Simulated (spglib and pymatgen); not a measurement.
**Rb2P2Pt structure problem**

Space group Cmcm (No. 63); a = 6.558 Å, b = 14.392 Å, c = 6.170 Å, α = β = γ = 90.00°

```csv
atom,site,symmetry,x,y,z
Rb,4c,m2m,0.0000,0.2109,0.7500
Rb,4c,m2m,0.0000,0.4203,0.2500
P,8g,..m,0.1657,0.1036,0.2500
Pt,4a,2/m..,0.0000,0.0000,0.0000
```

**Question.** Which lines does a powder of this crystal give with Co Kα radiation (λ = 1.79026 Å)?

**Answer.** Simulated powder pattern, Co Kα, λ = 1.79026 Å (kinematic, ideal powder, no thermal factors, no anomalous dispersion; the 30 strongest lines at most, above 1 %, up to 2θ = 90°):

```tsv
2θ (°)	d (Å)	I/Imax (%)	hkl
14.29	7.196	83	(020)
17.25	5.968	92	(110)
26.73	3.872	17	(130)
28.81	3.598	12	(040)
31.68	3.279	100	(131)+(200)
34.91	2.984	16	(220)
36.80	2.836	24	(022)
38.13	2.741	51	(112)
38.93	2.686	19	(221)
39.71	2.636	45	(150)
43.35	2.424	19	(240)+(151)
43.55	2.413	51	(132)
44.94	2.342	18	(042)
49.33	2.145	27	(222)
54.29	1.962	6.5	(170)
56.03	1.906	8.7	(242)
56.42	1.894	18	(062)
59.05	1.816	9.0	(133)
60.75	1.770	24	(312)
61.88	1.741	21	(350)
64.74	1.672	13	(332)
65.46	1.655	9.2	(172)
66.17	1.640	15	(262)
66.18	1.640	5.9	(400)
70.36	1.554	8.4	(190)
70.94	1.543	7.8	(004)
78.20	1.419	7.4	(422)
79.20	1.404	12	(282)
79.78	1.396	7.3	(204)
84.50	1.331	11	(154)
```

Structure: Materials Project mp-1205641, relaxed with DFT. Worked out with spglib and pymatgen to 0.01 Å.
